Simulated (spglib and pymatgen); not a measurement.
```cif
data_B24Co80In12
_chemical_formula_sum 'In12 Co80 B24'
_space_group_name_H-M_alt 'Fm-3m'
_space_group_IT_number 225
_space_group_name_Hall '-F 4 2 3'
_cell_length_a 10.68450
_cell_length_b 10.68450
_cell_length_c 10.68450
_cell_angle_alpha 90.000
_cell_angle_beta 90.000
_cell_angle_gamma 90.000
loop_
_atom_site_label
_atom_site_type_symbol
_atom_site_symmetry_multiplicity
_atom_site_Wyckoff_symbol
_atom_site_fract_x
_atom_site_fract_y
_atom_site_fract_z
_atom_site_occupancy
In1 In 4 a 0.00000 0.00000 0.00000 1
In2 In 8 c 0.25000 0.25000 0.25000 1
Co1 Co 32 f 0.38668 0.38668 0.38668 1
Co2 Co 48 h 0.00000 0.17223 0.17223 1
B1 B 24 e 0.00000 0.00000 0.27592 1
```

### Question
List the strongest reflections for Cu Kα radiation (λ = 1.54184 Å).

### Answer
Simulated powder pattern, Cu Kα, λ = 1.54184 Å (kinematic, ideal powder, no thermal factors, no anomalous dispersion; the 30 strongest lines at most, above 1 %, up to 2θ = 90°):

```csv
2θ (°),d (Å),I/Imax (%),hkl
14.36,6.169,2.6,(111)
16.59,5.342,1.3,(200)
23.55,3.778,8.7,(220)
27.69,3.221,5.2,(311)
37.65,2.389,32,(420)
41.40,2.181,50,(422)
44.04,2.056,100,(511)+(333)
48.18,1.889,29,(440)
50.54,1.806,15,(531)
51.31,1.781,5.4,(600)+(442)
54.30,1.689,6.8,(620)
56.48,1.629,2.4,(533)
57.19,1.611,8.6,(622)
62.03,1.496,1.6,(711)+(551)
62.71,1.482,1.3,(640)
65.36,1.428,3.9,(642)
70.51,1.336,4.3,(800)
72.40,1.305,1.6,(733)
73.02,1.296,8.7,(644)+(820)
75.50,1.259,31,(660)+(822)
77.34,1.234,12,(751)+(555)
82.20,1.173,3.2,(911)+(753)
85.20,1.139,2.3,(664)
86.99,1.120,4.0,(931)
89.98,1.090,16,(844)
```

Coordinates from mp-1193971 of the Materials Project (computed, not measured). Worked out with spglib and pymatgen to 0.01 Å.
